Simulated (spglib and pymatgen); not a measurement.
Simulated powder pattern, Cu Kα, λ = 1.54184 Å (kinematic, ideal powder, no thermal factors, no anomalous dispersion; the 14 strongest lines at most, above 1 %, up to 2θ = 90°):

```
2θ (°)  I/Imax (%)
------  ----------
23.57           27
31.78          100
41.44           37
42.78           11
48.22          4.1
49.42          7.6
53.15           23
61.08           23
65.42          3.3
69.55           20
71.47          9.3
75.58          6.0
81.38          3.6
86.13          5.8
```

### Question
Pick the candidate that matches the pattern.
A. NdGa2Ni3, P-62m (No. 189), a = b = 8.8234 Å, c = 4.0892 Å, α = β = 90.00°, γ = 120.00°
B. NdAlGa, P-6m2 (No. 187), a = b = 4.3581 Å, c = 4.2271 Å, α = β = 90.00°, γ = 120.00°
C. Nd8Ga3Co, P6₃mc (No. 186), a = b = 10.4510 Å, c = 7.0141 Å, α = β = 90.00°, γ = 120.00°
D. NdGa4Co9, I4/mcm (No. 140), a = b = 7.9867 Å, c = 11.7099 Å, α = β = γ = 90.00°

### Answer
B, NdAlGa, P-6m2 (No. 187), a = b = 4.3581 Å, c = 4.2271 Å, α = β = 90.00°, γ = 120.00°

Other candidates: NdGa2Ni3, DFT-relaxed, Materials Project mp-1220258; Nd8Ga3Co, DFT-relaxed, Materials Project mp-1192259; NdGa4Co9, DFT-relaxed, Materials Project mp-1193230.

Structure: Materials Project mp-1220166, relaxed with DFT. (spglib and pymatgen; tolerance 0.01 Å.)
